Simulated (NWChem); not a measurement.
Molecule: C5H2ClF; SMILES C#CC(Cl)=C=CF

```xyz
9

C      2.1358     2.0199     0.1194
C      1.1658     1.3032     0.0299
C      0.0249     0.4674    -0.0750
Cl    -1.5417     1.3083     0.0745
C      0.0547    -0.8292    -0.2683
C      0.1005    -2.1113    -0.5070
F      0.1460    -3.0409     0.4681
H      2.9940     2.6483     0.1989
H      0.1066    -2.5534    -1.5000
```
Atoms are numbered in this order, from 1.

Results from NWChem. Geometry optimised at B3LYP/6-31G*; all other runs use it. Pople sets run with spherical d functions.

```tsv
quantity	level	value
vertical, lowest state with f > 0.02, singlet (eV)	PBE0/def2-SVPD, TDA	[?]
dipole in solution (D) in water	B3LYP/6-31G*, SMD	[?]
anisotropy (bohr³), static	PBE0/def2-SVPD	[?]
−ε(HOMO) (eV)	PBE/def2-SVP	6.41
dipole (D)	B3LYP/6-31G*	1.90
highest harmonic frequency (cm⁻¹)	B3LYP/6-31G*	3494
```

Question: Fill in the missing entries.

Answer: 
- vertical, lowest state with f > 0.02, singlet (eV), value: 5.29
- dipole in solution (D) in water, value: 2.47
- anisotropy (bohr³), static, value: 61.5
